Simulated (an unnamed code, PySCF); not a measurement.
A series of proton affinity values:

A. N[Si](N)(N)Cl + H+ → N[Si](N)([NH3+])Cl
B. CN(C)C [N,N-dimethylmethanamine] + H+ -> C[NH+](C)C
C. N=C=O [isocyanic acid] + H+ → [NH2+]=C=O
D. N#CC#N + H+ -> N#CC#[NH+]

Quantity: proton affinity (enthalpy at 298 K, with B3LYP-D3(BJ) rigid-rotor harmonic-oscillator terms from PySCF), kJ/mol. Each molecule is optimised on its own at B3LYP-D3(BJ)/def2-TZVP (unnamed code), one conformer each, not searched for the lowest. Unstable Hartree-Fock reference: N#CC#N, N#CC#[NH+]. Cores are frozen in the correlated levels unless marked. Spin-orbit coupling is left out. No relativistic terms. CBS marks a two-point X^-3 extrapolation of the correlation energy; Hartree-Fock from the larger set. The bracket is a focal-point correction in the basis named. Positive means that the reaction releases energy.

```tsv
	PBE-D3(BJ)/def2-TZVPD (unnamed code + dftd3)	RI-MP2/cc-pV(T+d)Z (unnamed code)	CCSD(T)/cc-pV(D+d)Z (unnamed code)	RI-MP2/CBS(cc-pV(T+d)Z,cc-pV(Q+d)Z)+[CCSD(T)-MP2]/cc-pV(D+d)Z (unnamed code)
A	905.8	912.8	944.3	…
B	936.3	949.8	964.7	…
C	712.1	726.7	753.5	…
D	662.7	652.0	659.4	…
```

Problem. Some entries are withheld; supply them.

Solution. 
- A, RI-MP2/CBS(cc-pV(T+d)Z,cc-pV(Q+d)Z)+[CCSD(T)-MP2]/cc-pV(D+d)Z (unnamed code): 905.8
- B, RI-MP2/CBS(cc-pV(T+d)Z,cc-pV(Q+d)Z)+[CCSD(T)-MP2]/cc-pV(D+d)Z (unnamed code): 949.5
- C, RI-MP2/CBS(cc-pV(T+d)Z,cc-pV(Q+d)Z)+[CCSD(T)-MP2]/cc-pV(D+d)Z (unnamed code): 724.7
- D, RI-MP2/CBS(cc-pV(T+d)Z,cc-pV(Q+d)Z)+[CCSD(T)-MP2]/cc-pV(D+d)Z (unnamed code): 654.2
